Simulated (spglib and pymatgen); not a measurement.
## ErZnGa in P6₃mc

Space group P6₃mc (No. 186); a = b = 4.351 Å, c = 7.053 Å, α = β = 90.00°, γ = 120.00°

| atom | site | symmetry | x | y | z |
|---|---|---|---|---|---|
| Er | 2a | 3m. | 0.0000 | 0.0000 | 0.4998 |
| Zn | 2b | 3m. | 0.6667 | 0.3333 | 0.2101 |
| Ga | 2b | 3m. | 0.3333 | 0.6667 | 0.2839 |

The cell is strained by +2 % along [010]; perpendicular directions and fractional coordinates are kept.

Problem. Give the symmetry of the changed crystal and its independent sites.

Solution. Orthorhombic, point group mm2 (order 4, from 12), Pearson symbol oS12. Geometry alone; nothing is said of energy. Sites in one of the equivalent settings:

Space group Cmc2₁ (No. 36); a = 4.4377 Å, b = 7.5356 Å, c = 7.0529 Å, α = 90.00°, β = 90.00°, γ = 90.00°

```tsv
atom	site	symmetry	x	y	z
Er	4a	m..	0.0000	0.0000	0.4998
Zn	4a	m..	0.0000	0.3333	0.2101
Ga	4a	m..	0.0000	0.6667	0.2839
```

Structure: Materials Project mp-1018694, relaxed with DFT. (spglib and pymatgen; tolerance 0.01 Å.)
